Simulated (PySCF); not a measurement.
Gas-phase reaction: 2 BH2 → BH3 + BH

Method: PySCF energies plus ideal-gas RRHO corrections (1 bar). Table values come from the NASA 1993 polynomials. After a fit of one offset per element over all species, the range-separated, M06-2X, PBE0/def2-QZVP and CCSD(T)/def2-TZVPP enthalpies, where run, lie to one side of the table for BH2 (+121 kJ/mol): a fault of the table's entry, another state or a shared error of the levels is possible; this was not checked at source. S°(298 K) at PBE0/def2-TZVP differs from the NASA 1993 table for BH2 (+14 J/mol/K); whether the harmonic model or the table's entry is off was not settled. † marks an energy on the PBE0/def2-TZVP geometry and frequencies. CCSD(T) freezes the core. Open shells (unrestricted): BH2 (multiplicity 2); the rest are closed-shell singlets. B3LYP is the form with VWN-RPA correlation. For this reaction the table lies outside the span of B3LYP, CCSD(T), M06-2X, MP2, PBE0, r2SCAN, ωB97M-V, ωB97X-V in their largest bases here; which side is off was not settled. CCSD(T) isn't extrapolated to the basis-set limit; its ΔH°(298 K) is -97.6 kJ in def2-SVP and -104.6 kJ in def2-TZVPP. The harmonic model lacks anharmonicity and excited electronic states, which grow with temperature; levels with a mode under 35 cm⁻¹ are left out. The table's entry may be an old estimate for BH2, BH3, BH (not checked at source).

log10 K (1 bar standard state):

| T (K) | table | B3LYP/def2-TZVP† | BLYP/def2-TZVP† | CCSD(T)/def2-TZVPP† |
|---|---|---|---|---|
| 500 | -15.5 | 6.5 | 6.6 | 9.4 |
| 800 | -9.8 | 3.4 | 3.5 | 5.3 |
| 1400 | -5.8 | 1.3 | 1.4 | 2.4 |
| 1600 | -5.2 | 1.0 | 1.0 | 1.9 |
| 1800 | -4.7 | 0.7 | 0.7 | 1.5 |
Ten kJ in ΔG° is worth 1.04 decades in K at 500 K and 0.29 at 1800 K.
